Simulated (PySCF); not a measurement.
Gas-phase reaction: GeHCl + GeCl4 ⇌ GeHCl3 + GeCl2

Method: PySCF energies plus ideal-gas RRHO corrections (1 bar). † marks an energy on the PBE0/def2-TZVP geometry and frequencies; other levels use their own. CCSD(T) freezes the core. 6-31G* has spherical d functions here. All species are closed-shell singlets. B3LYP is the form with VWN-RPA correlation. Ge: all electrons, no relativistic terms. GeHCl: computed as isolated molecules; such fragments, hydroxides, amides, oligomers or adducts are transient or little studied in the gas. CCSD(T) isn't extrapolated to the basis-set limit.

```json
[
 {"level": "B3LYP/6-31G*", "ΔH°(298 K), kJ": "-85"},
 {"level": "CCSD(T)/def2-TZVPP†", "ΔH°(298 K), kJ": "-69"},
 {"level": "HF/6-31G*", "ΔH°(298 K), kJ": "…"},
 {"level": "PBE/def2-SVP", "ΔH°(298 K), kJ": "…"},
 {"level": "PBE0/def2-QZVP†", "ΔH°(298 K), kJ": "-80"},
 {"level": "PBE0/def2-SVP†", "ΔH°(298 K), kJ": "…"},
 {"level": "ωB97M-V/def2-TZVP†", "ΔH°(298 K), kJ": "-74"},
 {"level": "ωB97X-V/def2-TZVP†", "ΔH°(298 K), kJ": "…"}
]
```

### Question
Some entries are withheld; supply them.

### Answer

- HF/6-31G*, ΔH°(298 K), kJ: -72
- PBE/def2-SVP, ΔH°(298 K), kJ: -83
- PBE0/def2-SVP†, ΔH°(298 K), kJ: -79
- ωB97X-V/def2-TZVP†, ΔH°(298 K), kJ: -73
